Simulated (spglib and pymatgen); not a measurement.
Space group Fm-3m (No. 225); a = 9.293 Å, b = 9.293 Å, c = 9.293 Å, α = 90.00°, β = 90.00°, γ = 90.00°

| atom | site | symmetry | x | y | z |
|---|---|---|---|---|---|
| Rb | 8c | -43m | 0.2500 | 0.2500 | 0.2500 |
| Rb | 4b | m-3m | 0.5000 | 0.5000 | 0.5000 |
| Mo | 4a | m-3m | 0.0000 | 0.0000 | 0.0000 |
| F | 24e | 4m.m | 0.0000 | 0.0000 | 0.2206 |

### Question
Expand the sites to the full conventional cell.

### Answer
40 atoms, in fractional coordinates:

| atom | x | y | z |
|---|---|---|---|
| Rb | 0.2500 | 0.2500 | 0.2500 |
| Rb | 0.2500 | 0.2500 | 0.7500 |
| Rb | 0.2500 | 0.7500 | 0.2500 |
| Rb | 0.2500 | 0.7500 | 0.7500 |
| Rb | 0.7500 | 0.2500 | 0.2500 |
| Rb | 0.7500 | 0.2500 | 0.7500 |
| Rb | 0.7500 | 0.7500 | 0.2500 |
| Rb | 0.7500 | 0.7500 | 0.7500 |
| Rb | 0.0000 | 0.0000 | 0.5000 |
| Rb | 0.0000 | 0.5000 | 0.0000 |
| Rb | 0.5000 | 0.0000 | 0.0000 |
| Rb | 0.5000 | 0.5000 | 0.5000 |
| Mo | 0.0000 | 0.0000 | 0.0000 |
| Mo | 0.0000 | 0.5000 | 0.5000 |
| Mo | 0.5000 | 0.0000 | 0.5000 |
| Mo | 0.5000 | 0.5000 | 0.0000 |
| F | 0.0000 | 0.0000 | 0.2206 |
| F | 0.0000 | 0.0000 | 0.7794 |
| F | 0.0000 | 0.2206 | 0.0000 |
| F | 0.0000 | 0.2794 | 0.5000 |
| F | 0.0000 | 0.5000 | 0.2794 |
| F | 0.0000 | 0.5000 | 0.7206 |
| F | 0.0000 | 0.7206 | 0.5000 |
| F | 0.0000 | 0.7794 | 0.0000 |
| F | 0.2206 | 0.0000 | 0.0000 |
| F | 0.2206 | 0.5000 | 0.5000 |
| F | 0.2794 | 0.0000 | 0.5000 |
| F | 0.2794 | 0.5000 | 0.0000 |
| F | 0.5000 | 0.0000 | 0.2794 |
| F | 0.5000 | 0.0000 | 0.7206 |
| F | 0.5000 | 0.2206 | 0.5000 |
| F | 0.5000 | 0.2794 | 0.0000 |
| F | 0.5000 | 0.5000 | 0.2206 |
| F | 0.5000 | 0.5000 | 0.7794 |
| F | 0.5000 | 0.7206 | 0.0000 |
| F | 0.5000 | 0.7794 | 0.5000 |
| F | 0.7206 | 0.0000 | 0.5000 |
| F | 0.7206 | 0.5000 | 0.0000 |
| F | 0.7794 | 0.0000 | 0.0000 |
| F | 0.7794 | 0.5000 | 0.5000 |

Coordinates from mp-1113829 of the Materials Project (computed, not measured). (spglib and pymatgen; tolerance 0.01 Å.)
